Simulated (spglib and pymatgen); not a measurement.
Space group Pnma (No. 62); a = 5.374 Å, b = 7.632 Å, c = 5.428 Å, α = β = γ = 90.00°

```json
[
 {"atom": "Pr", "site": "4c", "symmetry": ".m.", "x": "0.0297", "y": "0.2500", "z": "0.9942"},
 {"atom": "Ni", "site": "4b", "symmetry": "-1", "x": "0.0000", "y": "0.0000", "z": "0.5000"},
 {"atom": "O", "site": "8d", "symmetry": "1", "x": "0.2230", "y": "0.5364", "z": "0.2239"},
 {"atom": "O", "site": "4c", "symmetry": ".m.", "x": "0.4950", "y": "0.2500", "z": "0.0669"}
]
```

Task: Expand the sites to the full conventional cell.

Result: 20 atoms, in fractional coordinates:

| atom | x | y | z |
|---|---|---|---|
| Pr | 0.0297 | 0.2500 | 0.9942 |
| Pr | 0.4703 | 0.7500 | 0.4942 |
| Pr | 0.5297 | 0.2500 | 0.5058 |
| Pr | 0.9703 | 0.7500 | 0.0058 |
| Ni | 0.0000 | 0.0000 | 0.5000 |
| Ni | 0.0000 | 0.5000 | 0.5000 |
| Ni | 0.5000 | 0.0000 | 0.0000 |
| Ni | 0.5000 | 0.5000 | 0.0000 |
| O | 0.2230 | 0.5364 | 0.2239 |
| O | 0.2230 | 0.9636 | 0.2239 |
| O | 0.2770 | 0.0364 | 0.7239 |
| O | 0.2770 | 0.4636 | 0.7239 |
| O | 0.7230 | 0.5364 | 0.2761 |
| O | 0.7230 | 0.9636 | 0.2761 |
| O | 0.7770 | 0.0364 | 0.7761 |
| O | 0.7770 | 0.4636 | 0.7761 |
| O | 0.0050 | 0.7500 | 0.5669 |
| O | 0.4950 | 0.2500 | 0.0669 |
| O | 0.5050 | 0.7500 | 0.9331 |
| O | 0.9950 | 0.2500 | 0.4331 |

Coordinates from mp-22280 of the Materials Project (computed, not measured). (spglib and pymatgen; tolerance 0.01 Å.)
